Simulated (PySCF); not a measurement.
Gas-phase reaction: B₃O₃Cl₃ → 3 BOCl

Energies from PySCF, thermal terms from the rigid-rotor harmonic-oscillator model, ideal gas at 1 bar. Table values come from the NASA 1993 polynomials. After a fit of one offset per element over all species, the range-separated, M06-2X, PBE0/def2-QZVP and CCSD(T)/def2-TZVPP enthalpies, where run, lie to one side of the table for B₃O₃Cl₃ (-33 kJ/mol), BOCl (-56 kJ/mol): a fault of the table's entry, another state or a shared error of the levels is possible; this was not checked at source. † marks an energy on the PBE0/def2-TZVP geometry and frequencies; other levels use their own. 6-31G* has spherical d functions here. All species are closed-shell singlets. B3LYP is the form with VWN-RPA correlation. For this reaction the table lies outside the span of B3LYP, M06-2X, MP2, r2SCAN, ωB97M-V, ωB97X-V in their largest bases here; which side is off was not settled. The harmonic model lacks anharmonicity and excited electronic states, which grow with temperature; levels with a mode under 35 cm⁻¹ are left out. Soft modes under 120 cm⁻¹ make the harmonic entropy rough for B₃O₃Cl₃. The table's entry may be an old estimate for B₃O₃Cl₃, BOCl (not checked at source).

ΔH° and ΔS° at 298 K: table 683 kJ, 330 J/K; B3LYP/def2-TZVP† 493 kJ, 330 J/K; HF/6-31G* 591 kJ, 332 J/K; M06-2X/def2-TZVP† 584 kJ, 330 J/K; PBE/def2-SVP 541 kJ, 332 J/K.

With the heat capacities included, give log10 K at 500, 600, 1000, 1400, 1800 K for each.


| T (K) | table | B3LYP/def2-TZVP† | HF/6-31G* | M06-2X/def2-TZVP† | PBE/def2-SVP |
|---|---|---|---|---|---|
| 500 | -54.1 | -34.2 | -44.3 | -43.7 | -39.2 |
| 600 | -42.3 | -25.6 | -34.0 | -33.6 | -29.8 |
| 1000 | -18.7 | -8.6 | -13.5 | -13.3 | -11.0 |
| 1400 | -8.7 | -1.4 | -4.8 | -4.8 | -3.1 |
| 1800 | -3.2 | 2.6 | -0.1 | -0.1 | 1.2 |
Ten kJ in ΔG° is worth 1.04 decades in K at 500 K and 0.29 at 1800 K. Holding ΔH° and ΔS° at their 298 K values would give -2.6 (table), 2.9 (B3LYP/def2-TZVP†), 0.2 (HF/6-31G*) at 1800 K.
